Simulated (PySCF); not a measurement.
Vertical excitations of a molecule C2H6O2Si2 from TDA-PBE/def2-SVPD run with PySCF, as energy in eV (oscillator strength): 3.52 (0.001), 4.50 (0.000), 5.02 (0.005), 5.05 (0.020), 5.16 (0.036), 5.73 (0.013), 5.74 (0.008), 6.11 (0.040), 6.16 (0.004), 6.20 (0.003). Lowest triplet (TDA): 3.38 eV. Geometry optimised at B3LYP-D3(BJ)/def2-SVP. One conformer was computed; it need not be the lowest.

Q: Which molecule gave these data?
A) C1=CO[SiH2][SiH2]O1
B) O=C[SiH2]C(=O)[SiH3]
C) C#C[Si](O)(O)[SiH3]
D) O=C1OC[SiH2][SiH2]1

A: A, C1=CO[SiH2][SiH2]O1
